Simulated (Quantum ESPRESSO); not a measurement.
Field gradients of Rb$_{2}$YTlF$_{6}$ from PBE PAW (JTH datasets; density from pw.x of a modified build of Quantum ESPRESSO, gradients reconstructed from it by a script). The input of pw.x:

```
&CONTROL
  calculation = 'scf'
  prefix = 'x'
  pseudo_dir = './pseudo'
  outdir = './out'
  tprnfor = .true.
/
&SYSTEM
  ibrav = 0
  nat = 10
  ntyp = 4
  ecutwfc = 45
  ecutrho = 180
  occupations = 'fixed'
  nbnd = 46
/
&ELECTRONS
  conv_thr = 1e-11
/
ATOMIC_SPECIES
Rb 85.468 Rb.GGA_PBE-JTH.UPF
Y 88.906 Y.GGA_PBE-JTH.UPF
Tl 204.380 Tl.GGA_PBE-JTH.UPF
F 18.998 F.GGA_PBE-JTH.UPF
CELL_PARAMETERS angstrom
    0.000000000000     4.859900000000     4.859900000000
    4.859900000000     0.000000000000     4.859900000000
    4.859900000000     4.859900000000     0.000000000000
ATOMIC_POSITIONS crystal
Rb     0.750000000000     0.750000000000     0.750000000000
Rb     0.250000000000     0.250000000000     0.250000000000
Y      0.000000000000     0.000000000000     0.000000000000
Tl     0.500000000000     0.500000000000     0.500000000000
F      0.774990000000     0.225010000000     0.225010000000
F      0.225010000000     0.774990000000     0.774990000000
F      0.225010000000     0.774990000000     0.225010000000
F      0.774990000000     0.225010000000     0.774990000000
F      0.225010000000     0.225010000000     0.774990000000
F      0.774990000000     0.774990000000     0.225010000000
K_POINTS automatic
4 4 4 0 0 0
```
The geometry is a computed Materials Project entry, not a measured one. It is Rb2YTlF6 in Fm-3m; whether this form has been observed was not checked. Stability against distortions was not tested. Forces on the atoms reach 0.15 eV/Å at this level. The run has no spin polarisation.

Vzz is the sum of three terms, each taken along its main axis: the smooth valence density, the ions (nucleus and frozen core) with the augmentation charges of all other spheres, and the all-electron minus smooth density in the atom's own sphere. The split hangs on the datasets.  Cores are frozen. Against all-electron runs on small test molecules, this scheme's |Vzz| missed by −6 to +4 % (−29 % in KF) on F.

| site | smooth valence density | ions and other spheres | own sphere | Vzz (a.u.) |
|---|---|---|---|---|
| F (atoms 5, 6, 7, 8, 9, 10) | -0.319 | 0.352 | [?] | [?] |

Complete the blanks.


- F (atoms 5, 6, 7, 8, 9, 10), own sphere: 0.081
- F (atoms 5, 6, 7, 8, 9, 10), Vzz (a.u.): 0.114
